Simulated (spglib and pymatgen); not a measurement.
Space group P6₃/mmc (No. 194); a = b = 5.9204 Å, c = 14.4662 Å, α = β = 90.00°, γ = 120.00°

```json
[
 {"atom": "Ba", "site": "4f", "symmetry": "3m.", "x": "0.6667", "y": "0.3333", "z": "0.0921"},
 {"atom": "Ba", "site": "2b", "symmetry": "-6m2", "x": "0.0000", "y": "0.0000", "z": "0.2500"},
 {"atom": "Lu", "site": "2a", "symmetry": "-3m.", "x": "0.0000", "y": "0.0000", "z": "0.0000"},
 {"atom": "Ru", "site": "4f", "symmetry": "3m.", "x": "0.3333", "y": "0.6667", "z": "0.1633"},
 {"atom": "O", "site": "12k", "symmetry": ".m.", "x": "0.1742", "y": "0.3484", "z": "0.0862"},
 {"atom": "O", "site": "6h", "symmetry": "mm2", "x": "0.0195", "y": "0.5098", "z": "0.2500"}
]
```

What layers does a cut along (101) meet, and what is the surface unit cell?

Surface mesh 5.920 Å × 15.631 Å, angle 100.9°, area 90.87 Å². The stacking repeats (up to a lateral shift) every 4.833 Å. Layers (atoms within 0.1 Å grouped), per mesh:

```tsv
layer	height (Å)	atoms	gap to next (Å)
1	0.02	Ba O	0.34
2	0.36	Lu	0.34
3	0.70	O Ba	0.91
4	1.61	Ba2 O6	0.35
5	1.95	Ru	0.40
6	2.35	O2	0.43
7	2.78	Ru2 Lu	0.43
8	3.20	O2	0.40
9	3.60	Ru	0.35
10	3.95	O6 Ba2	0.91
```

The structure is the DFT-relaxed one (GGA, GGA+U or r2SCAN) of Materials Project entry mp-555246. Analysis: spglib and pymatgen, 0.01 Å.
